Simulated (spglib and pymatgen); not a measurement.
## YTl: a form to analyse

An unreduced description of a crystal follows.

```xyz
2
Lattice="-3.7776 0.0000 3.7776 0.0000 3.7776 -3.7776 3.7776 -3.7776 -3.7776" Properties=species:S:1:pos:R:3 pbc="T T T"
Tl     1.3989    -2.8271    -2.1572
Y     -0.4899    -0.9383    -0.2684
```

Q: What is the symmetry of this crystal? Give space group, standard cell and sites.

A: Cubic, point group m-3m, Pearson symbol cP2, CsCl type structure; the primitive cell holds 2 atoms. Sites, in one of the equivalent choices of origin:

Space group Pm-3m (No. 221); a = b = c = 3.778 Å, α = β = γ = 90.00°

```tsv
atom	site	symmetry	x	y	z
Y	1b	m-3m	0.5000	0.5000	0.5000
Tl	1a	m-3m	0.0000	0.0000	0.0000
```

The structure is the DFT-relaxed one (GGA, GGA+U or r2SCAN) of Materials Project entry mp-11575. Worked out with spglib and pymatgen to 0.01 Å.
